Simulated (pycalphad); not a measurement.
## Effect of Zr content in V-Zr

All values are pycalphad results on the COST 507 light-alloy database (1999) (1 atm), not direct measurements. These are 1990s assessments: newer ones move some temperatures and phases. Amounts are mole fractions of atoms. Diffusion is slow at the low end, where real alloys seldom reach equilibrium.

Question: One of these alloys has its liquidus at 1612 K, its solidus at 1510 K, and holds V2ZR 0.58, HCP_A3 0.42 at 800 K. Which?
(A) V-60.8Zr (at.%)
(B) V-15.2Zr (at.%)
(C) V-7.6Zr (at.%)
(D) V-22.8Zr (at.%)
(E) V-45.6Zr (at.%)

Answer: A, V-60.8Zr (at.%). The others: V-7.6Zr (at.%), liquidus 2089, solidus 1553; V-15.2Zr (at.%), liquidus 2006, solidus 1553; V-22.8Zr (at.%), liquidus 1927, solidus 1553; V-45.6Zr (at.%), liquidus 1628, solidus 1510

Database names, with the compositions (at.%) that they take in these runs: V2ZR: V 67 Zr 33. HCP_A3 is hcp.
